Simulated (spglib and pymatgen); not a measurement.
## PrScSi in I4/mmm

Space group I4/mmm (No. 139); a = b = 4.311 Å, c = 16.024 Å, α = β = γ = 90.00°

| atom | site | symmetry | x | y | z |
|---|---|---|---|---|---|
| Pr | 4e | 4mm | 0.0000 | 0.0000 | 0.3236 |
| Sc | 4c | mmm. | 0.0000 | 0.5000 | 0.0000 |
| Si | 4e | 4mm | 0.0000 | 0.0000 | 0.1202 |

All Si atoms are moved by 0.15 Å along [100], the rest is kept.

**Question.** What space group results, and how do the sites split?

**Answer.** Orthorhombic, point group mm2 (order 4, from 16), Pearson symbol oI12. Sites in one of the equivalent settings:

Space group Imm2 (No. 44); a = c = 4.311 Å, b = 16.024 Å, α = β = γ = 90.00°

```tsv
atom	site	symmetry	x	y	z
Pr	4d	m..	0.0000	0.3236	0.0000
Sc	2b	mm2	0.5000	0.0000	0.0000
Sc	2a	mm2	0.0000	0.0000	0.5000
Si	4d	m..	0.0000	0.1202	0.9652
```

Coordinates from mp-1024960 of the Materials Project (computed, not measured). Analysis: spglib and pymatgen, 0.01 Å.
